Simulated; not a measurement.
A self-consistent single point of Hf (P-3m1, 2 atoms in the cell) with the unnamed code.

Computed with PBE (plane waves, PAW; the unnamed code).

```xyz
2
Lattice="1.6030 -2.7764 0.0000 1.6030 2.7764 0.0000 0.0000 0.0000 5.0752" Properties=species:S:1:pos:R:3 pbc="T T T"
Hf     1.6030     0.9255     1.3188
Hf     1.6030    -0.9255     3.8064
```

Reference input (self-consistent single point, DFT, PBE, plane waves, default PAW files): basis.ecutwfc = 420 eV; kpoints.mp_grid.grid = 12 12 7; hamiltonian.xc = pbe; hamiltonian.pseudopotentials = {kind: paw} (the program's default PAW files); scf.occupations.method = fermi_dirac; scf.occupations.width = 0.1 eV. This run's input differs from it in these lines:

Input for the unnamed code:
```diff
@@ -10,3 +10,3 @@
 basis:
-  ecutwfc: 420.0
+  ecutwfc: 210.0
 kpoints:
```

Log, with long lists cut:

```
SCF iter   1: F=—  HF=-31437.008050 eV  |F-HF|=—  |Δ(HF+E_count)|=         —  Δρ=4.01e-2  dr2=3.72e-1  ethr=1.77e-3  ⟨swp⟩=4.2  Hψ=11034  notcnv=0
all-band conjugate gradients solve this SCF's bands
preconditioner: auto → Kerker (q_TF=auto, 2.793 Å⁻¹)
SCF iter   2: F=—  HF=-31434.963274 eV  |F-HF|=—  |Δ(HF+E_count)|=    2.04e0  Δρ=7.59e-3  dr2=1.20e-2  ethr=7.15e-4  ⟨swp⟩=2.0  Hψ=8064  notcnv=0
   [... lines left out ...]
SCF iter   5: F=—  HF=-31434.739880 eV  |F-HF|=—  |Δ(HF+E_count)|=   1.17e-4  Δρ=5.19e-4  dr2=5.11e-5  ethr=2.95e-6  ⟨swp⟩=2.0  Hψ=6508  notcnv=0
SCF iter   6: F=—  HF=-31434.739579 eV  |F-HF|=—  |Δ(HF+E_count)|=   3.01e-4  Δρ=6.60e-5  dr2=2.72e-6  ethr=9.82e-8  ⟨swp⟩=2.0  Hψ=6393  notcnv=0
SCF iter   7: F=—  HF=-31434.739578 eV  |F-HF|=—  |Δ(HF+E_count)|=   7.77e-7  Δρ=1.33e-5  dr2=1.14e-7  ethr=5.24e-9  ⟨swp⟩=2.0  Hψ=6182  notcnv=0
SCF iter   8: F=-31434.739578 eV  HF=-31434.739578 eV  |F-HF|=1.20e-9  |Δ(HF+E_count)|=   2.93e-8  Δρ=2.35e-6  dr2=3.06e-9  ethr=1.92e-10  ⟨swp⟩=3.1  Hψ=9939  notcnv=0
SCF 1 converged in 8 iterations: F = -31434.739578 eV  dr2 = 3.06e-9
Free energy (F): -31434.739578 eV
Internal energy: -31434.683316 eV  (E = F + TS)
E sigma→0 (E₀):  -31434.711447 eV
Entropy (-TS):   -0.056262 eV (-28.131 meV/atom)
Fermi energy:    19.521826 eV
--- Forces (eV/Å), atoms counted from 1 ---
  atom   1  Hf    -0.00000000    -0.00000000    -0.36667217
  atom   2  Hf     0.00000000     0.00000000     0.36667217
--- Stress (GPa, compression-positive) ---
       -2.431245       0.000000       0.000000
        0.000000      -2.431245       0.000000
        0.000000      -0.000000       1.187794
  P = ⅓ Tr σ = -1.2249 GPa (-12.249 kbar)
  The stress holds the Pulay correction. Without it, at fixed plane waves, as pw.x and ABINIT print it: P = -137.8186 GPa
```

The run converged in 8 iterations. Against the reference run the free energy goes up by 4.00 eV/atom, the pressure goes from -0.08 to -1.22 GPa and the largest force goes from 0.174 to 0.367 eV/Å.

The starting cell has typed, rounded lattice constants, without a prior relaxation at this level. Its lattice was rescaled by up to half a per cent. One atom was moved a little off its site on purpose. The unnamed code's pressure includes its estimate of the finite-basis (Pulay) stress. Without the estimate this run gives -137.82 GPa. The cutoff lies below the one recommended for these files.
